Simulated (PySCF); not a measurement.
Gas-phase reaction: Ge₂O₂ + O₂ ⇌ 2 GeO₂

Computed with PySCF (xtb for GFN2) and rigid-rotor harmonic-oscillator thermochemistry at 1 bar. † marks an energy on the PBE0/def2-TZVP geometry and frequencies; other levels use their own. CCSD(T) freezes the core. Open shells (unrestricted): O₂ (multiplicity 3); the rest are closed-shell singlets. GFN2 has no spin-polarisation term. B3LYP is the form with VWN-RPA correlation. Ge: all electrons, no relativistic terms. Ge₂O₂, GeO₂: computed as isolated molecules; such fragments, hydroxides, amides, oligomers or adducts are transient or little studied in the gas. CCSD(T) isn't extrapolated to the basis-set limit. Warning, large T1 diagnostic: GeO₂ (CCSD(T)/def2-SVP†, CCSD(T)/def2-TZVPP†).

```csv
level,"ΔH°(298 K), kJ"
B3LYP/def2-TZVP†,144
BLYP/def2-TZVP†,[?]
CCSD(T)/def2-SVP†,144
CCSD(T)/def2-TZVPP†,105
GFN2-xTB,[?]
M06-2X/def2-TZVP†,174
PBE/def2-SVP,[?]
r2SCAN/def2-TZVP†,127
LDA/def2-TZVP†,[?]
ωB97M-V/def2-TZVP†,178
```

Q: Some entries are withheld; supply them.

A: 
- BLYP/def2-TZVP†, ΔH°(298 K), kJ: 89
- GFN2-xTB, ΔH°(298 K), kJ: -209
- PBE/def2-SVP, ΔH°(298 K), kJ: 146
- LDA/def2-TZVP†, ΔH°(298 K), kJ: 105
